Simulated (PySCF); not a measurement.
Isomers of C3H4O. All species are isolated molecules in the gas phase. One relaxed conformer stands for each flexible species; it need not be the lowest. Strings in code marks are SMILES.

These are B3LYP-D3(BJ)/def2-TZVP // M06-2X/def2-TZVP (PySCF) values and carry that method's errors. B3LYP has the VWN-RPA correlation part, as in Gaussian. Delta-SCF ions had no search for a lower state. Excitations are Tamm–Dancoff values on a coarser integration grid. The basis has no diffuse functions, so Rydberg states are missing or too high.

```tsv
species	HOMO (eV)	vertical ionisation energy (Delta-SCF) (eV)	T1 excitation (TDA) (eV)	S1–T1 gap (TDA) (eV)	S1 oscillator strength
`C(O)C#C`	-7.69	10.23	5.42	0.85	0.001
`COC#C`	[?]	9.51	5.77	0.57	0.000
`C1[C@@H]2O[C@H]12`	[?]	9.15	5.53	1.21	0.046
`C1OC1=C`	-6.82	9.44	4.65	2.09	0.000
`C=C=CO`	-6.45	[?]	4.06	[?]	0.000
`C(=O)C=C` (C–C–C–O torsion 180°)	-7.34	[?]	3.15	[?]	0.000
`OC#CC`	[?]	[?]	5.32	[?]	0.002
`CC1=CO1`	-5.22	8.00	2.73	1.66	0.078
`C(=C=O)C`	-6.38	[?]	3.27	[?]	0.000
`C1CC1=O`	-6.75	9.44	3.25	0.59	0.000
`OC1=CC1` (H–O–C–C torsion 180°)	-6.35	[?]	[?]	1.15	0.000
`OC1C=C1` (H–O–C–C torsion 97°)	-7.24	[?]	[?]	1.03	0.003
```

Q: Some entries are withheld; supply them.

A: 
- `COC#C`, HOMO (eV): -6.84
- `C1[C@@H]2O[C@H]12`, HOMO (eV): -6.41
- `C=C=CO`, vertical ionisation energy (Delta-SCF) (eV): 8.96
- `C=C=CO`, S1–T1 gap (TDA) (eV): 0.38
- `C(=O)C=C` (C–C–C–O torsion 180°), vertical ionisation energy (Delta-SCF) (eV): 9.96
- `C(=O)C=C` (C–C–C–O torsion 180°), S1–T1 gap (TDA) (eV): 0.53
- `OC#CC`, HOMO (eV): -6.52
- `OC#CC`, vertical ionisation energy (Delta-SCF) (eV): 9.20
- `OC#CC`, S1–T1 gap (TDA) (eV): 0.25
- `C(=C=O)C`, vertical ionisation energy (Delta-SCF) (eV): 9.02
- `C(=C=O)C`, S1–T1 gap (TDA) (eV): 0.37
- `OC1=CC1` (H–O–C–C torsion 180°), vertical ionisation energy (Delta-SCF) (eV): 8.93
- `OC1=CC1` (H–O–C–C torsion 180°), T1 excitation (TDA) (eV): 4.57
- `OC1C=C1` (H–O–C–C torsion 97°), vertical ionisation energy (Delta-SCF) (eV): 9.92
- `OC1C=C1` (H–O–C–C torsion 97°), T1 excitation (TDA) (eV): 4.66
